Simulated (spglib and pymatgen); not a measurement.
## Cs2NbAgSe4: a form to analyse

```cif
data_Ag8Cs16Nb8Se32
_chemical_formula_sum 'Cs16 Nb8 Ag8 Se32'
_space_group_name_H-M_alt 'Fddd :1'
_space_group_IT_number 70
_space_group_name_Hall 'F 2 2 -1d'
_cell_length_a 6.17789
_cell_length_b 14.97955
_cell_length_c 25.96096
_cell_angle_alpha 90.000
_cell_angle_beta 90.000
_cell_angle_gamma 90.000
loop_
_atom_site_label
_atom_site_type_symbol
_atom_site_symmetry_multiplicity
_atom_site_Wyckoff_symbol
_atom_site_fract_x
_atom_site_fract_y
_atom_site_fract_z
_atom_site_occupancy
Cs1 Cs 16 g 0.00000 0.00000 0.32067 1
Nb1 Nb 8 b 0.50000 0.50000 0.50000 1
Ag1 Ag 8 a 0.00000 0.00000 0.00000 1
Se1 Se 32 h 0.28062 0.09650 0.05505 1
```

### Question
With the formal charges Cs +1, Nb +5, Ag +1, Se -2, give the electrostatic site potentials and the Ewald energy per formula unit.

### Answer
Ewald energy -173.10 eV per Cs2NbAgSe4 (-16702 kJ/mol). Potentials: Cs (16g) -7.75 V, Nb (8b) -35.16 V, Ag (8a) -6.79 V, Se (32h) 18.51 V (zero of potential: the cell average). This is the point-charge term alone, without repulsion, polarisation or covalency.

Coordinates from mp-14637 of the Materials Project (computed, not measured). Worked out with spglib and pymatgen to 0.01 Å.
